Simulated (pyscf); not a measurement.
Optimised with ωB97X-D3(BJ)/def2-SVP in PySCF. Correlated levels are frozen-core, on RHF or UHF. ΔMP2 is the change of the MP2 total energy from the triple- to the quadruple-zeta basis.

SMILES: [GeH3][GeH3]
```xyz
8

Ge    -1.3908     0.4229    -0.3220
Ge    -0.1562    -1.5919     0.1179
H     -2.8941     0.1174    -0.4181
H     -0.9322     1.0512    -1.6476
H     -1.1686     1.4422     0.8068
H     -0.5775    -2.1918     1.4688
H      1.3513    -1.2953     0.1617
H     -0.4199    -2.6307    -0.9837
```

### Question
List the bond dissociation enthalpies at 298 K of H₃Ge–GeH₃ (SMILES [GeH3][GeH3]) from CCSD(T)/def2-TZVPP + ΔMP2(QZVPP), from the weakest bond up.

### Answer
Ge–Ge to GeH₃• + GeH₃•: 3.12 eV; Ge–H to •H₂Ge–GeH₃ + H•: 3.63 eV. Ring and multiple bonds, and those that leave no two simple radicals, are not listed. Other isomers of •H₂Ge–GeH₃ were not searched in full and may lie lower. The CCSD(T) − MP2 part came from the unnamed code, without density fitting, on the same reference. The frozen core leaves the outer d or s,p core shells of the metals and heavy elements correlated in the MP2 and CC values, and def2-TZVPP describes them poorly, which can shift differences by a few kcal/mol. Elements up to Kr have no core potential and no relativistic terms here.
